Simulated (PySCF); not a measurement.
Homolysis of single bonds, series SiF3-X. Isolated molecules, 0 K electronic values unless said otherwise. One relaxed conformer stands for each flexible species; it need not be the lowest. Strings in code marks are SMILES.

Computed with PBE-D3(BJ)/def2-TZVP // r2SCAN-D4/def2-TZVP in PySCF 2.14.0. 

```
species                               dipole moment (D)  highest occupied spin orbital (eV)
------------------------------------  -----------------  ----------------------------------
whole molecule (`F[Si](F)(F)C`)                    2.31                                   –
radical fragment (`N[Si](F)F`)                        –                               -5.10
whole molecule (`F[Si](F)(F)[SiH3]`)               1.93                                   –
radical fragment (`F[Si](B)F`)                        –                               -5.47
whole molecule (`F[Si](F)(F)[GeH3]`)               1.86                                   –
radical fragment (`[GeH3]`)                        0.02                               -5.19
radical fragment (`F[Si](F)[AlH2]`)                   –                               -4.93
radical fragment (`[AlH2]`)                        0.39                               -4.64
```
